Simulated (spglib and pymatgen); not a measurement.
A powder of Tm4Mn4Sn7 is tetragonal.

Simulated powder pattern, Cu Kα1, λ = 1.54056 Å (kinematic, ideal powder, no thermal factors, no anomalous dispersion; the 18 strongest lines at most, above 1 %, up to 2θ = 90°):

| 2θ (°) | I/Imax (%) |
|---|---|
| 30.73 | 20 |
| 33.66 | 100 |
| 33.86 | 11 |
| 35.20 | 6.3 |
| 35.98 | 19 |
| 36.24 | 33 |
| 40.17 | 5.4 |
| 41.10 | 9.6 |
| 42.70 | 8.8 |
| 45.16 | 7.6 |
| 49.64 | 4.8 |
| 50.09 | 9.4 |
| 56.53 | 23 |
| 64.01 | 6.5 |
| 64.18 | 5.2 |
| 67.35 | 7.3 |
| 70.76 | 5.2 |
| 72.40 | 6.5 |

Task: Assign Miller indices and find the cell.

Result: Centring I, a = b = 14.9621 Å, c = 5.8136 Å, α = β = γ = 90.00°. Lines: 30.73° (002), 33.66° (431)+(501), 33.86° (440), 35.20° (222), 35.98° (600), 36.24° (312), 40.17° (332), 41.10° (422), 42.70° (550)+(710), 45.16° (701), 49.64° (622), 50.09° (651), 56.53° (433)+(503), 64.01° (004), 64.18° (842), 67.35° (10 4 0), 70.76° (10 0 2)+(862), 72.40° (10 5 1)+(11 2 1). The structure behind the pattern has space group I4/mmm (No. 139); the lines alone need not fix it.

Coordinates from mp-570163 of the Materials Project (computed, not measured). Worked out with spglib and pymatgen to 0.01 Å.
